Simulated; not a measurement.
Breaking a bond: GaBe (anion, charge -1), lowest triplet found (which spin is the ground state isn't settled by this scan).

- CASSCF(6,8)/aug-cc-pVDZ

The active space was taken from AVAS on the full valence shells. The lowest solution found at each distance is kept, so the active orbitals can change their character along the curve. Natural occupation numbers of the active orbitals:

```csv
R / Å,occupations
1.57,1.97 1.77 0.99 0.99 0.19 0.03 0.03 0.02
1.71,1.96 1.76 0.99 0.99 0.21 0.04 0.04 0.02
1.82,1.96 1.76 0.99 0.99 0.21 0.04 0.04 0.02
1.88,1.96 1.76 0.99 0.99 0.20 0.04 0.04 0.02
1.97,1.96 1.77 0.98 0.98 0.20 0.04 0.04 0.02
2.07,1.96 1.77 0.98 0.98 0.19 0.04 0.04 0.02
2.14,1.96 1.78 0.98 0.98 0.18 0.05 0.05 0.02
2.21,1.96 1.78 0.98 0.98 0.18 0.05 0.05 0.02
2.25,1.96 1.78 0.98 0.98 0.17 0.05 0.05 0.02
2.34,1.96 1.79 0.98 0.98 0.17 0.05 0.05 0.02
2.48,1.96 1.80 0.98 0.98 0.15 0.05 0.05 0.02
```

The scan ran from 1.57 to 7.41 Å; beyond the distances shown full CI changes its symmetry label. The natural occupations jump between 2.61 and 2.76 Å in the active space behind CASSCF(6,8). Where the anion isn't bound against loss of the electron, the finite basis alone holds it.
